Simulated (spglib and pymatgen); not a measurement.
RbTe6 in C2/c

Space group C2/c (No. 15); a = 11.8803 Å, b = 7.5215 Å, c = 12.6221 Å, α = γ = 90.00°, β = 110.20°

```
atom  site  symmetry       x       y       z
----  ----  --------  ------  ------  ------
Rb      4e         2  0.0000  0.6312  0.2500
Te      8f         1  0.2148  0.0146  0.3525
Te      8f         1  0.1857  0.0433  0.5936
Te      8f         1  0.0842  0.2975  0.0633
```

Task: How many optical modes are there at Γ, of which symmetry, and which show in IR and Raman spectra?

Result: Point group 2/m, 14 atoms in the primitive cell, 42 modes. Γ = 10Ag + 11Bg + 10Au + 11Bu. Acoustic: Au + 2Bu. IR active: 9Au + 9Bu. Raman active: 10Ag + 11Bg. Silent: none. (Labels as in phonopy's character tables, standard setting.)

Structure: Materials Project mp-28878, relaxed with DFT. By spglib and pymatgen, symprec 0.01 Å.
